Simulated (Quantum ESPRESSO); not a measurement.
## Worked example: self-consistent single point of CaZn2P2 (P-3m1, 5 atoms in the cell) in Quantum ESPRESSO

Computed with LDA (PZ), PSlibrary PAW (LDA) pseudopotentials (plane waves; Quantum ESPRESSO 7.5).

Input:

```fortran
&control
 calculation = 'scf',
 prefix = 'run',
 outdir = './work',
 pseudo_dir = './',
 verbosity = 'high',
 tprnfor = .true.,
 tstress = .true.,
/
&system
 ibrav = 4,
 A = 4.0154297765,
 C = 6.8128800000,
 nat = 5,
 ntyp = 3,
 ecutwfc = 50,
 ecutrho = 300,
 occupations = 'smearing',
 smearing = 'fermi-dirac',
 degauss = 0.0036749,
/
&electrons
 conv_thr = 1.0d-10,
/
ATOMIC_SPECIES
Ca    40.0780  Ca.pz-spn-kjpaw_psl.1.0.0.UPF
Zn    65.3800  Zn.pz-dn-kjpaw_psl.1.0.0.UPF
P     30.9738  P.pz-n-kjpaw_psl.1.0.0.UPF
ATOMIC_POSITIONS alat
Ca    0.0000000000    0.0000000000    0.0000000000
Zn    0.0000000000    0.5773502692    1.0744704519
Zn    0.5000000000    0.2886751346    0.6222047185
P     0.5000000000    0.2886751346    1.2491770942
P     0.0000000000    0.5773502692    0.4474980762
K_POINTS automatic
8 8 4  0 0 0
```

The program printed (abridged):

```
     file Ca.pz-spn-kjpaw_psl.1.0.0.UPF: wavefunction(s)  3S renormalized
     file Zn.pz-dn-kjpaw_psl.1.0.0.UPF: wavefunction(s)  4S 3D renormalized
     file P.pz-n-kjpaw_psl.1.0.0.UPF: wavefunction(s)  3S 3P renormalized
     G-vector sticks info
     --------------------
     sticks:   dense  smooth     PW     G-vecs:    dense   smooth      PW
     Sum        1189     793    235                56339    30633    4813

     bravais-lattice index     =            4
     lattice parameter (alat)  =       7.5881  a.u.
     unit-cell volume          =     641.9808 (a.u.)^3
     number of atoms/cell      =            5
     number of atomic types    =            3
     number of electrons       =        44.00
     number of Kohn-Sham states=           26
     kinetic-energy cutoff     =      50.0000  Ry
     charge density cutoff     =     300.0000  Ry
     scf convergence threshold =      1.0E-10
     mixing beta               =       0.7000
     number of iterations used =            8  plain     mixing
     Exchange-correlation= SLA  PZ   NOGX NOGC
                           (   1   1   0   0   0   0   0)

     crystal axes: (cart. coord. in units of alat)
               a(1) = (   1.000000   0.000000   0.000000 )
               a(2) = (  -0.500000   0.866025   0.000000 )
               a(3) = (   0.000000   0.000000   1.696675 )

     reciprocal axes: (cart. coord. in units 2 pi/alat)
               b(1) = (  1.000000  0.577350 -0.000000 )
               b(2) = (  0.000000  1.154701  0.000000 )
               b(3) = (  0.000000 -0.000000  0.589388 )

     ./Ca.pz-spn-kjpaw_psl.1.0.0.UPF
     Pseudo is Projector augmented-wave + core cor, Zval = 10.0
     Shape of augmentation charge: PSQ
     Using radial grid of 1169 points,  6 beta functions with:
     Q(r) pseudized with 0 coefficients

     ./Zn.pz-dn-kjpaw_psl.1.0.0.UPF
     Pseudo is Projector augmented-wave + core cor, Zval = 12.0
   [... lines left out ...]
         4        P      tau(   4) = (   0.5000000   0.2886751   1.2491771  )
         5        P      tau(   5) = (   0.0000000   0.5773503   0.4474981  )

   Crystallographic axes

     site n.     atom                  positions (cryst. coord.)
         1        Ca     tau(   1) = (  0.0000000  0.0000000  0.0000000  )
         2        Zn     tau(   2) = (  0.3333333  0.6666667  0.6332800  )
         3        Zn     tau(   3) = (  0.6666667  0.3333333  0.3667200  )
         4        P      tau(   4) = (  0.6666667  0.3333333  0.7362500  )
         5        P      tau(   5) = (  0.3333333  0.6666667  0.2637500  )

     number of k points=    35  Fermi-Dirac smearing, width (Ry)=  0.0037
                       cart. coord. in units 2pi/alat
        k(    1) = (   0.0000000   0.0000000   0.0000000), wk =   0.0078125
        k(    2) = (   0.0000000   0.0000000   0.1473470), wk =   0.0156250
        k(    3) = (   0.0000000   0.0000000  -0.2946940), wk =   0.0078125
   [... 32 lines left out ...]

     Dense  grid:    56339 G-vectors     FFT dimensions: (  45,  45,  72)

     Smooth grid:    30633 G-vectors     FFT dimensions: (  36,  36,  60)

     Initial potential from superposition of free atoms

     starting charge      43.9902, renormalised to      44.0000
     Self-consistent Calculation

     iteration #  1     ecut=    50.00 Ry     beta= 0.70
     Davidson diagonalization with overlap

---- Real-time Memory Report at c_bands before calling an iterative solver
           230 MiB given to the printing process from OS
           104 MiB allocation reported by mallinfo(arena+hblkhd)
------------------
     ethr =  1.00E-02,  avg # of iterations =  7.1

     Threshold (ethr) on eigenvalues was too large:
     Diagonalizing with lowered threshold

     Davidson diagonalization with overlap

---- Real-time Memory Report at c_bands before calling an iterative solver
           293 MiB given to the printing process from OS
           118 MiB allocation reported by mallinfo(arena+hblkhd)
------------------
     ethr =  3.24E-04,  avg # of iterations =  6.9

     total energy              =    -713.69983821 Ry
     estimated scf accuracy    <       0.12269069 Ry

     iteration #  2     ecut=    50.00 Ry     beta= 0.70
     Davidson diagonalization with overlap

   [... lines left out ...]
------------------
     ethr =  1.36E-04,  avg # of iterations =  5.1

     total energy              =    -713.73591772 Ry
     estimated scf accuracy    <       0.02037419 Ry

   [... 8 blocks of this kind left out ...]

     iteration # 12     ecut=    50.00 Ry     beta= 0.70
     Davidson diagonalization with overlap

---- Real-time Memory Report at c_bands before calling an iterative solver
           312 MiB given to the printing process from OS
           131 MiB allocation reported by mallinfo(arena+hblkhd)
------------------
     ethr =  7.10E-13,  avg # of iterations = 11.3

     total energy              =    -713.74094197 Ry
     estimated scf accuracy    <          1.4E-09 Ry

     iteration # 13     ecut=    50.00 Ry     beta= 0.70
     Davidson diagonalization with overlap

---- Real-time Memory Report at c_bands before calling an iterative solver
           313 MiB given to the printing process from OS
           131 MiB allocation reported by mallinfo(arena+hblkhd)
------------------
     ethr =  7.10E-13,  avg # of iterations =  5.9
     End of self-consistent calculation

          k = 0.0000 0.0000 0.0000 (  3863 PWs)   bands (ev):

   -32.0687 -13.4021 -13.3040 -13.3040  -3.6116  -2.2695   0.7129   0.7129
     0.7794   0.7794   1.0383   1.0383   1.0980   1.1504   1.2901   1.2901
     2.8379   6.9602   6.9602   8.2466   8.3235   8.3235   9.1790   9.8937
    10.4218  10.9002

     occupation numbers
     1.0000   1.0000   1.0000   1.0000   1.0000   1.0000   1.0000   1.0000
     1.0000   1.0000   1.0000   1.0000   1.0000   1.0000   1.0000   1.0000
     1.0000   1.0000   1.0000   0.9997   0.9988   0.9988   0.0000   0.0000
     0.0000   0.0000

          k = 0.0000 0.0000 0.1473 (  3827 PWs)   bands (ev):

   -32.0687 -13.4024 -13.3039 -13.3039  -3.4991  -2.4445   0.7092   0.7092
     0.7821   0.7821   0.9306   1.0420   1.0420   1.1713   1.2876   1.2876
     3.4073   7.1028   7.1028   7.1104   8.0299   8.0299   9.1840  10.4021
    10.9882  11.1379

     occupation numbers
     1.0000   1.0000   1.0000   1.0000   1.0000   1.0000   1.0000   1.0000
     1.0000   1.0000   1.0000   1.0000   1.0000   1.0000   1.0000   1.0000
     1.0000   1.0000   1.0000   1.0000   1.0000   1.0000   0.0000   0.0000
     0.0000   0.0000

   [... 33 blocks of this kind left out ...]

     the Fermi energy is     8.6583 ev

!    total energy              =    -713.74094197 Ry
     estimated scf accuracy    <          2.1E-11 Ry
     smearing contrib. (-TS)   =      -0.00000133 Ry
     internal energy E=F+TS    =    -713.74094064 Ry

     The total energy is F=E-TS. E is the sum of the following terms:
     one-electron contribution =    -188.90342286 Ry
     hartree contribution      =     134.54140335 Ry
     xc contribution           =    -113.59364848 Ry
     ewald contribution        =    -227.97045415 Ry
     one-center paw contrib.   =    -317.81481851 Ry
      -> PAW hartree energy AE =     306.89471480 Ry
      -> PAW hartree energy PS =    -305.25209888 Ry
      -> PAW xc energy AE      =    -430.21038447 Ry
      -> PAW xc energy PS      =     110.75295004 Ry
      -> total E_H with PAW    =     136.18401927 Ry
      -> total E_XC with PAW   =    -433.05108291 Ry

     convergence has been achieved in  13 iterations

     Forces acting on atoms (cartesian axes, Ry/au):

     atom    1 type  1   force =     0.00000000   -0.00000000    0.00000000
     atom    2 type  2   force =     0.00000000   -0.00000000    0.00038240
     atom    3 type  2   force =    -0.00000000    0.00000000   -0.00038240
     atom    4 type  3   force =     0.00000000    0.00000000   -0.00178140
     atom    5 type  3   force =     0.00000000    0.00000000    0.00178140

     Total force =     0.002577     Total SCF correction =     0.000014

          total   stress  (Ry/bohr**3)                   (kbar)     P=      -52.98
  -0.00036151   0.00000000   0.00000000          -53.18        0.00        0.00
   0.00000000  -0.00036151  -0.00000000            0.00      -53.18       -0.00
   0.00000000  -0.00000000  -0.00035743            0.00       -0.00      -52.58

   JOB DONE.
```

The run converged in 13 iterations.

The starting cell comes from a database of computed structures (which also holds hypothetical and non-ambient phases and stackings), without a prior relaxation at this level. With a pressure of about -5 GPa the cell is away from its equilibrium volume at this level.

Cost on one core of a shared machine: roughly 2 min.
